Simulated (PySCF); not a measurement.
Gas-phase reaction: 3 AlCl + 2 H = 2 AlH + AlCl₃

Energies from PySCF, thermal terms from the rigid-rotor harmonic-oscillator model, ideal gas at 1 bar. Table values come from the NASA 1993 polynomials. After a fit of one offset per element over all species, the range-separated, M06-2X, PBE0/def2-QZVP and CCSD(T)/def2-TZVPP enthalpies, where run, lie to one side of the table for AlCl (-22 kJ/mol), AlH (-36 kJ/mol): a fault of the table's entry, another state or a shared error of the levels is possible; this was not checked at source. † marks an energy on the PBE0/def2-TZVP geometry and frequencies; other levels use their own. MP2 freezes the core. 6-31G* has spherical d functions here. Open shells (unrestricted): H (multiplicity 2); the rest are closed-shell singlets. B3LYP is the form with VWN-RPA correlation. MP2 isn't extrapolated to the basis-set limit. The table's entry may be an old estimate for AlCl, AlH, AlCl₃ (not checked at source).

| level | ΔH°(298 K), kJ |
|---|---|
| table | -347.4 |
| B3LYP/6-31G* | -342.3 |
| HF/6-31G* | … |
| HF/def2-TZVP† | -280.2 |
| MP2/def2-SVP† | … |
| PBE0/def2-SVP† | -347.9 |
| PBE0/def2-TZVP | … |
| r2SCAN/def2-TZVP† | … |
| LDA/def2-TZVP† | -376.7 |

What belongs in the gaps?


- HF/6-31G*, ΔH°(298 K), kJ: -262.7
- MP2/def2-SVP†, ΔH°(298 K), kJ: -342.8
- PBE0/def2-TZVP, ΔH°(298 K), kJ: -343.8
- r2SCAN/def2-TZVP†, ΔH°(298 K), kJ: -368.9
